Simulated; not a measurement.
## Unnamed-code run on a (101) slab of AlFe (cut from a parent of space group no. 221; 8 atoms in the cell): self-consistent single point

Level of theory: PBE (plane waves, PAW; the unnamed code).

The input file:

Input for the unnamed code:
```yaml
# AlFe
crystal:
  lattice:
    - [2.84551000, 0.00000000, 0.00000000]
    - [0.00000000, 4.02415900, 0.00000000]
    - [0.00000000, 0.00000000, 18.03620000]
  atoms:
    - { symbol: Al, position: [0.03110900, 0.76671500, 0.32970600] }
    - { symbol: Al, position: [-0.01586000, 0.23745400, 0.44501300] }
    - { symbol: Al, position: [0.01709800, 0.73646400, 0.56296300] }
    - { symbol: Al, position: [-0.04114300, 0.27041700, 0.66403900] }
    - { symbol: Fe, position: [0.47388100, 0.22900800, 0.33312800], spin: 4.0 }
    - { symbol: Fe, position: [0.53394100, 0.76805000, 0.44077700], spin: 4.0 }
    - { symbol: Fe, position: [0.49227500, 0.24406100, 0.55529700], spin: 4.0 }
    - { symbol: Fe, position: [0.50869900, 0.74783000, 0.66906700], spin: 4.0 }
kpoints:
  mp_grid: { grid: [7, 5, 1] }
hamiltonian:
  xc: pbe
  pseudopotentials: { kind: paw }
magnetization:
  spin_polarized: true
scf:
  occupations: { method: cold, width: 0.136 }
output:
  forces: true
  eigenvalues: true
  stress: true
```

Output, abridged:

```
WARN basis.ecutwfc = 420 eV, the default
WARN dft: RAYON_NUM_THREADS=1 ignored (pool sized by the plan → 1); use --threads N
Pseudopotentials: kind: paw
Pseudopotential: Al, paw, valence charge 3
Pseudopotential: Fe, paw, valence charge 16
Crystal: 8 atoms, lattice volume = 206.529 Å³
Basis set: ecut = 420 eV, 4061 PW (Γ), exchange–correlation on 40×54×250 points (8 copies of the dense FFT grid, shifted against one another)
Bands: 56, of which v1, the nominal top of the filled ones, is band 38 counted from 1 (37 counted from 0)
Symmetry: 1 space group operations
Space group: P1 (ITA 1), of the structure as read, at distance tolerance 5.9e-5 Å
Magnetic group: BNS 1.1 (UNI 1), of the structure as read, at distance tolerance 5.9e-5 Å
k-points: 18 of 35 (time reversal used)
Initial density: superposition of atomic densities (neutral atoms: chi_scale 0, normalization atom)
Starting moments: Σ|m| = 16 μB on 4 of 8 sites
Initial wavefunctions: pseudopotential atomic-orbital guess
Eigensolver: davidson
Functional: x = pbe(κ = 0.804, μ = 0.2195149727645171), c = pbe(β = 0.06672455060314922)
SCF iter   1: F=—  HF=-20073.221785 eV  |F-HF|=—  |Δ(HF+E_count)|=         —  Δρ=1.32e-1 (↑1.32e-1 ↓9.52e-2)  dr2=1.74e1  dr2_m=2.36e1  M=6.870 μB ∫|m|=7.960 μB  β_m=0.30  ethr=3.10e-3  ⟨swp⟩=13.7  Hψ=12435  notcnv=0
Mixer restart at iter 1: flushing history
all-band conjugate gradients solve this SCF's bands
preconditioner: auto → LDOS
spin=Collinear: LDOS preconditioning applied to the charge; magnetization (m = ρ↑ − ρ↓) channel mixes plain (no charge-response kernel on spin).
SCF iter   2: F=—  HF=-20070.408776 eV  |F-HF|=—  |Δ(HF+E_count)|=    2.81e0  Δρ=8.67e-2 (↑8.67e-2 ↓7.06e-2)  dr2=4.45e0  dr2_m=1.14e1  M=6.808 μB ∫|m|=7.889 μB  β_m=0.60  ethr=3.10e-3  ⟨swp⟩=2.3  Hψ=3248  notcnv=0  defer=259
SCF iter   3: F=—  HF=-20071.005197 eV  |F-HF|=—  |Δ(HF+E_count)|=   5.96e-1  Δρ=3.17e-2 (↑3.17e-2 ↓1.60e-2)  dr2=7.22e-1  dr2_m=1.01e0  M=5.834 μB ∫|m|=6.875 μB  β_m=0.64  ethr=3.10e-3  ⟨swp⟩=3.3  Hψ=3260  notcnv=0  defer=258
   [... lines left out ...]
SCF iter  27: F=-20070.797623 eV  HF=-20070.797624 eV  |F-HF|=8.42e-7  |Δ(HF+E_count)|=   1.37e-9  S|Δr|=    0.00e0  Δρ=8.68e-6 (↑2.59e-6 ↓8.68e-6)  dr2=8.60e-7  dr2_m=2.17e-8  M=5.048 μB ∫|m|=5.960 μB  β_m=1.00  ethr=1.44e-11  ⟨swp⟩=2.0  Hψ=2237  [...]
SCF iter  28: F=-20070.797623 eV  HF=-20070.797624 eV  |F-HF|=9.96e-7  |Δ(HF+E_count)|=   4.30e-9  S|Δr|=    0.00e0  Δρ=1.11e-5 (↑4.18e-6 ↓1.11e-5)  dr2=1.02e-6  dr2_m=2.61e-8  M=5.048 μB ∫|m|=5.960 μB  β_m=1.00  ethr=1.44e-11  ⟨swp⟩=2.0  Hψ=2438  [...]
SCF iter  29: F=-20070.797624 eV  HF=-20070.797624 eV  |F-HF|=2.01e-7  |Δ(HF+E_count)|=   1.23e-8  S|Δr|=    0.00e0  Δρ=5.28e-6 (↑1.54e-6 ↓5.28e-6)  dr2=2.10e-7  dr2_m=8.70e-9  M=5.048 μB ∫|m|=5.960 μB  β_m=1.00  ethr=1.44e-11  ⟨swp⟩=2.3  Hψ=2829  [...]
SCF iter  30: F=-20070.797624 eV  HF=-20070.797624 eV  |F-HF|=7.68e-8  |Δ(HF+E_count)|=   2.76e-9  S|Δr|=    0.00e0  Δρ=2.93e-6 (↑3.89e-7 ↓2.93e-6)  dr2=8.09e-8  dr2_m=3.54e-9  M=5.048 μB ∫|m|=5.960 μB  ethr=1.44e-11  ⟨swp⟩=5.4  Hψ=7030  notcnv=0
SCF 1 converged in 30 iterations: F = -20070.797624 eV  dr2 = 8.09e-8
WARN: an SCF from antiferromagnetic starting moments (0.00, 0.00, 0.00, 0.00, -4.00, -4.00, 4.00, 4.00 Bohr magnetons, atom by atom) was not made, by what the …
Stability not checked (fill_not_monotonic)
SCF converged after 30 iterations
an eigenvalue changed by more than its tolerance at an iteration that met the thresholds in force, so the SCF went on 2 times, its first undamped step at …
Magnetization: 5.0477 μB (40.5239 up, 35.4761 down)
Absolute magnetization: 5.9605 μB (∫|ρ↑−ρ↓|, with the PAW one-centre terms)
Spin contamination: 0.2478 ħ² per cell (⟨S²⟩ above its minimum at these occupations)
Per-site moments (μB) at R_I (Å): [(-0.04189761988313922, 0.9271670372312213), (-0.03480956336239461, 0.9420068979373424), (-0.03646180998023061, 0.9779979378519712), (-0.04452265392051408, 0.9532194239748619), (1.8188940777396256, [...]
Free energy (F): -20070.797624 eV
Harris-Foulkes:  -20070.797624 eV  (|F-HF|=7.68e-8)
Internal energy: -20070.792828 eV  (E = F + TS)
E sigma→0 (E₀):  -20070.796025 eV
Entropy (-TS):   -0.004796 eV (-0.599 meV/atom)
Fermi energy:    4.076237 eV
--- Per-component energies (eV) ---
  E_band       = -1758.126588
  E_kinetic    = 1520.890403
  E_local      = -54016.122956  (includes V_loc(G=0)·N_el)
  E_nonlocal   = 915.391303
  E_hartree    = 25884.638717
   [... lines left out ...]
--- Stress (GPa, compression-positive) ---
        1.243589       0.658654       0.163126
        0.658656       4.017996       0.232500
        0.163125       0.232498       3.155194
  P = ⅓ Tr σ = 2.8056 GPa (28.056 kbar)
  The stress holds the Pulay correction. Without it, at fixed plane waves, as pw.x and ABINIT print it: P = 2.7694 GPa
--- Band table (eV; the first three rows and the last of 36) ---
  k-point 0 ↑: bands = ["-83.5857", "-83.5140", "-82.9656", "-82.3618", "-49.8725", "-49.7627", "-49.5647", "-49.5268", "-49.5204", "-49.4744", "-49.1534", "-49.0192", "-48.9653", "-48.5157", "-48.4704", "-48.3821", "-6.1378", "-4.9685", "-2.8967", [...]
  k-point 1 ↑: bands = ["-83.5857", "-83.5140", "-82.9656", "-82.3618", "-49.8726", "-49.7627", "-49.5653", "-49.5268", "-49.5204", "-49.4749", "-49.1532", "-49.0196", "-48.9654", "-48.5159", "-48.4704", "-48.3821", "-5.7600", "-4.6029", "-2.5539", [...]
  k-point 2 ↑: bands = ["-83.5856", "-83.5140", "-82.9656", "-82.3618", "-49.8726", "-49.7627", "-49.5662", "-49.5268", "-49.5204", "-49.4756", "-49.1528", "-49.0203", "-48.9655", "-48.5162", "-48.4705", "-48.3821", "-4.6679", "-3.5871", "-2.9405", [...]
  k-point 17 ↓: bands = ["-81.8879", "-81.7319", "-81.4689", "-81.4153", "-48.0716", "-48.0054", "-47.9758", "-47.8998", "-47.8552", "-47.8366", "-47.6509", "-47.6135", "-47.5879", "-47.5674", "-47.5485", "-47.5088", "-2.6293", "-1.7623", "-0.4962", [...]
```

The run converged in 30 iterations.

The starting cell comes from a database of computed structures (which also holds hypothetical and non-ambient phases and stackings), without a prior relaxation at this level. The slab is cut from that crystal, and its faces are unrelaxed. Its atoms were displaced at random. The magnetic order is the one reached from the typed start; others were not searched systematically. The program warned that, by what it read of turns of the moments, another magnetic order lies lower. Forces in this geometry exceed 1 eV/Å.

These are the values that this program gave, and no reference: magnetic slabs can end in a higher state.

Cost on one core of a shared machine: roughly 90 s.
